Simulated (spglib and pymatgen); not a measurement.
# WSCl$_{4}$: one structure

Space group P-1 (No. 2); a = 6.837 Å, b = 8.282 Å, c = 8.382 Å, α = 101.76°, β = 93.25°, γ = 98.92°

| atom | site | symmetry | x | y | z |
|---|---|---|---|---|---|
| W | 2i | 1 | 0.1532 | 0.2176 | 0.7616 |
| S | 2i | 1 | 0.6715 | 0.7122 | 0.0127 |
| Cl | 2i | 1 | 0.1601 | 0.8748 | 0.1709 |
| Cl | 2i | 1 | 0.8254 | 0.0616 | 0.3277 |
| Cl | 2i | 1 | 0.3723 | 0.2706 | 0.5732 |
| Cl | 2i | 1 | 0.0386 | 0.4578 | 0.7326 |

Which reflections appear in the electron diffraction pattern down [100]?

one of each Friedel pair, out to 0.41 1/Å (kinematic intensities, thin crystal, no double diffraction; above 0.5 % of the strongest):

```
hkl     g (1/Å)  d (Å)  I (%)
------  -------  -----  -----
010       0.125  7.990    5.3
0 1 -1    0.155  6.450    100
011       0.193  5.182     81
002       0.245  4.086     49
0 1 -2    0.250  4.004     10
020       0.250  3.995     37
0 2 -1    0.254  3.940    8.1
0 2 -2    0.310  3.225     29
0 1 -3    0.361  2.767    3.0
003       0.367  2.724    1.4
0 3 -1    0.369  2.710     10
030       0.375  2.663    6.7
022       0.386  2.591    5.3
0 2 -3    0.397  2.517    8.8
0 3 -2    0.402  2.490    7.7
013       0.413  2.423    9.4
```

Structure: Materials Project mp-2422943, relaxed with DFT. (spglib and pymatgen; tolerance 0.01 Å.)
